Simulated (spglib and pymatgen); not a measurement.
RbLaS2 in R-3m

Space group R-3m, hexagonal axes (No. 166); a = b = 4.313 Å, c = 22.977 Å, α = β = 90.00°, γ = 120.00°

```csv
atom,site,symmetry,x,y,z
Rb,3a,-3m,0.0000,0.0000,0.0000
La,3b,-3m,0.0000,0.0000,0.5000
S,6c,3m,0.0000,0.0000,0.2330
```

The cell is strained by -2 % along [001]; perpendicular directions and fractional coordinates are kept.

Give the symmetry of the changed crystal and its independent sites.

Trigonal, point group -3m (order 12, from 12), Pearson symbol hR4. Sites in one of the equivalent settings:

Space group R-3m, hexagonal axes (No. 166); a = b = 4.313 Å, c = 22.518 Å, α = β = 90.00°, γ = 120.00°

| atom | site | symmetry | x | y | z |
|---|---|---|---|---|---|
| Rb | 3a | -3m | 0.0000 | 0.0000 | 0.0000 |
| La | 3b | -3m | 0.0000 | 0.0000 | 0.5000 |
| S | 6c | 3m | 0.0000 | 0.0000 | 0.2330 |

The structure is the DFT-relaxed one (GGA, GGA+U or r2SCAN) of Materials Project entry mp-9361. By spglib and pymatgen, symprec 0.01 Å.
